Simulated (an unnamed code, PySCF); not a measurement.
Ways to break one bond of CC(C)(C)[SiH3] [tert-butylsilane]:

A. CC(C)(C)[SiH3] [tert-butylsilane] -> [SiH3] (SiH3) + C[C](C)C
B. CC(C)(C)[SiH3] [tert-butylsilane] → [CH2]C(C)(C)[SiH3] + H atom
C. CC(C)(C)[SiH3] -> CC(C)(C)[SiH2] + H atom

Quantity: bond dissociation energy (enthalpy at 298 K, with B3LYP-D3(BJ) rigid-rotor harmonic-oscillator terms), kJ/mol. Each molecule is optimised on its own at B3LYP-D3(BJ)/def2-TZVP (unnamed code), one conformer each, not searched for the lowest. Frequencies are from the unnamed code or PySCF. Cores are frozen in the correlated levels unless marked. UHF or UKS for open shells. Spin-orbit coupling is left out. No relativistic terms. CBS marks a two-point X^-3 extrapolation of the correlation energy; Hartree-Fock from the larger set. The bracket is a focal-point correction in the basis named.

```csv
,BLYP-D4/def2-TZVPD (unnamed code + dftd4),LC-wPBE/def2-TZVPD (unnamed code),MP2/STO-3G (unnamed code),"RI-MP2/CBS(cc-pV(T+d)Z,cc-pV(Q+d)Z)+[CCSD(T)-MP2]/cc-pV(D+d)Z (unnamed code)"
A,296.9,300.9,406.4,___
B,396.5,398.2,487.0,___
C,370.7,369.0,461.2,___
```

Task: Fill in the missing entries.

Result: 
- A, RI-MP2/CBS(cc-pV(T+d)Z,cc-pV(Q+d)Z)+[CCSD(T)-MP2]/cc-pV(D+d)Z (unnamed code): 337.2
- B, RI-MP2/CBS(cc-pV(T+d)Z,cc-pV(Q+d)Z)+[CCSD(T)-MP2]/cc-pV(D+d)Z (unnamed code): 419.7
- C, RI-MP2/CBS(cc-pV(T+d)Z,cc-pV(Q+d)Z)+[CCSD(T)-MP2]/cc-pV(D+d)Z (unnamed code): 391.8
